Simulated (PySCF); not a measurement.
Gas-phase reaction: 2 BH₂ + HCl + 3 BCl₃ → 5 BHCl₂

Computed with PySCF (xtb for GFN2) and rigid-rotor harmonic-oscillator thermochemistry at 1 bar. S°(298 K) at PBE0/def2-TZVP differs from the NASA 1993 table for BH₂ (+14 J/mol/K); whether the harmonic model or the table's entry is off was not settled. † marks an energy on the PBE0/def2-TZVP geometry and frequencies; other levels use their own. CCSD(T) freezes the core. Open shells (unrestricted): BH₂ (multiplicity 2); the rest are closed-shell singlets. GFN2 has no spin-polarisation term. B3LYP is the form with VWN-RPA correlation. CCSD(T) isn't extrapolated to the basis-set limit; its ΔH°(298 K) is -589.1 kJ in def2-SVP and -584.9 kJ in def2-TZVPP. The harmonic model lacks anharmonicity and excited electronic states, which grow with temperature; levels with a mode under 35 cm⁻¹ are left out.

ΔH° and ΔS° at 298 K: B3LYP/def2-TZVP† -591 kJ, -103 J/K; BLYP/def2-TZVP† -588 kJ, -103 J/K; CCSD(T)/def2-SVP† -589 kJ, -103 J/K; GFN2-xTB -754 kJ, -111 J/K.

Q: With the heat capacities included, give log10 K (1 bar) at 600, 1200, 1600, 1800, 2000 K from B3LYP/def2-TZVP†, BLYP/def2-TZVP†, CCSD(T)/def2-SVP†, GFN2-xTB.

A: 
| T (K) | B3LYP/def2-TZVP† | BLYP/def2-TZVP† | CCSD(T)/def2-SVP† | GFN2-xTB |
|---|---|---|---|---|
| 600 | 45.8 | 45.5 | 45.6 | 59.5 |
| 1200 | 19.7 | 19.6 | 19.6 | 26.4 |
| 1600 | 13.2 | 13.1 | 13.2 | 18.1 |
| 1800 | 11.1 | 11.0 | 11.0 | 15.4 |
| 2000 | 9.3 | 9.3 | 9.3 | 13.2 |
